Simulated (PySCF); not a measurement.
Gas-phase reaction: 2 AlF₂OH + 4 AlOH → Al₂H₆ + 4 AlOF + 2 O

Energies from PySCF, thermal terms from the rigid-rotor harmonic-oscillator model, ideal gas at 1 bar. S°(298 K) at PBE0/def2-TZVP differs from the NASA 1993 table for AlOH (+24 J/mol/K), AlOF (+8 J/mol/K); whether the harmonic model or the table's entry is off was not settled. † marks an energy on the PBE0/def2-TZVP geometry and frequencies; other levels use their own. MP2 and CCSD(T) freeze the core. Open shells (unrestricted): O (multiplicity 3, electronic degeneracy 9); the rest are closed-shell singlets. Spin-orbit splitting is ignored; it lowers the true energy and changes the entropy of O. B3LYP is the form with VWN-RPA correlation. AlF₂OH, Al₂H₆: computed as isolated molecules; such fragments, hydroxides, amides, oligomers or adducts are transient or little studied in the gas. MP2 isn't extrapolated to the basis-set limit; its ΔH°(298 K) is 1780.6 kJ in def2-SVP and 1820.3 kJ in def2-TZVPP. CCSD(T) isn't extrapolated to the basis-set limit; its ΔH°(298 K) is 1792.4 kJ in def2-SVP and 1827.2 kJ in def2-TZVPP. The harmonic model lacks anharmonicity and excited electronic states, which grow with temperature; levels with a mode under 35 cm⁻¹ are left out. Soft modes under 120 cm⁻¹ make the harmonic entropy rough for AlOH. Warning, large T1 diagnostic: AlOF (CCSD(T)/def2-TZVPP†).

```json
[
 {"level": "B3LYP/def2-TZVP†", "ΔE electronic, kJ": "1899", "ΔH°(298 K), kJ": "1842", "ΔS°(298 K), J/K": "18", "ΔG°(600 K), kJ": "1833"},
 {"level": "CCSD(T)/def2-TZVPP†", "ΔE electronic, kJ": "1884", "ΔH°(298 K), kJ": "1827", "ΔS°(298 K), J/K": "18", "ΔG°(600 K), kJ": "1818"},
 {"level": "HF/def2-TZVP†", "ΔE electronic, kJ": "1701", "ΔH°(298 K), kJ": "1644", "ΔS°(298 K), J/K": "18", "ΔG°(600 K), kJ": "1635"},
 {"level": "M06-2X/def2-TZVP†", "ΔE electronic, kJ": "2048", "ΔH°(298 K), kJ": "1991", "ΔS°(298 K), J/K": "18", "ΔG°(600 K), kJ": "1982"},
 {"level": "MP2/def2-TZVPP†", "ΔE electronic, kJ": "1877", "ΔH°(298 K), kJ": "1820", "ΔS°(298 K), J/K": "18", "ΔG°(600 K), kJ": "1811"},
 {"level": "PBE/def2-SVP", "ΔE electronic, kJ": "1894", "ΔH°(298 K), kJ": "1837", "ΔS°(298 K), J/K": "74", "ΔG°(600 K), kJ": "1794"},
 {"level": "PBE0/def2-QZVP†", "ΔE electronic, kJ": "1944", "ΔH°(298 K), kJ": "1887", "ΔS°(298 K), J/K": "18", "ΔG°(600 K), kJ": "1878"},
 {"level": "PBE0/def2-SVP†", "ΔE electronic, kJ": "1942", "ΔH°(298 K), kJ": "1885", "ΔS°(298 K), J/K": "18", "ΔG°(600 K), kJ": "1876"},
 {"level": "PBE0/def2-TZVP", "ΔE electronic, kJ": "1915", "ΔH°(298 K), kJ": "1858", "ΔS°(298 K), J/K": "18", "ΔG°(600 K), kJ": "1849"},
 {"level": "r2SCAN/def2-TZVP†", "ΔE electronic, kJ": "1842", "ΔH°(298 K), kJ": "1785", "ΔS°(298 K), J/K": "18", "ΔG°(600 K), kJ": "1776"}
]
```
ΔH° is lowest at HF/def2-TZVP† and highest at M06-2X/def2-TZVP†. No reference value is set beside these.
